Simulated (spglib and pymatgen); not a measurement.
Simulated powder pattern, Cu Kα, λ = 1.54184 Å (kinematic, ideal powder, no thermal factors, no anomalous dispersion; the 14 strongest lines at most, above 1 %, up to 2θ = 90°):

```csv
2θ (°),I/Imax (%)
23.00,7.9
33.66,58
34.55,9.6
35.02,100
43.43,52
46.63,9.9
49.01,21
56.05,27
56.65,9.1
62.21,18
63.10,17
67.53,16
74.25,22
88.82,14
```

### Question
To which candidate does the pattern belong?
A. YbGeRh, Pnma (No. 62), a = 7.2024 Å, b = 4.3989 Å, c = 7.1017 Å, α = β = γ = 90.00°
B. Yb(FeGe)2, I4/mmm (No. 139), a = b = 3.8913 Å, c = 10.7067 Å, α = β = γ = 90.00°
C. Yb(GeRh)2, I4/mmm (No. 139), a = b = 4.1670 Å, c = 10.3836 Å, α = β = γ = 90.00°
D. Yb(GePd)2, I4/mmm (No. 139), a = b = 4.3419 Å, c = 10.0875 Å, α = β = γ = 90.00°

### Answer
C, Yb(GeRh)2, I4/mmm (No. 139), a = b = 4.1670 Å, c = 10.3836 Å, α = β = γ = 90.00°

Other candidates: YbGeRh, DFT-relaxed, Materials Project mp-20498; Yb(FeGe)2, DFT-relaxed, Materials Project mp-20510; Yb(GePd)2, DFT-relaxed, Materials Project mp-3296.

Structure: Materials Project mp-567427, relaxed with DFT. By spglib and pymatgen, symprec 0.01 Å.
